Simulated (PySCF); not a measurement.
Vertical excitations of a molecule C3H8O2Si from TDA-PBE/def2-SVPD (PySCF 2.14.0), as energy in eV (oscillator strength): 5.43 (0.005), 6.01 (0.032), 6.31 (0.037), 6.33 (0.020), 6.45 (0.004), 6.67 (0.010), 7.03 (0.009), 7.09 (0.012), 7.13 (0.135), 7.28 (0.145). Lowest triplet (TDA): 4.33 eV. Geometry: PBE0-D3(BJ)/def2-SVP. One conformer was computed; it need not be the lowest.

Task: Pick the molecule that these values belong to.
A. C=C[Si](C)(O)O
B. CO/C=C/O[SiH3]
C. O[C@H]1C[C@@]1(O)[SiH3]
D. C[SiH](C)OC=O

Result: A, C=C[Si](C)(O)O
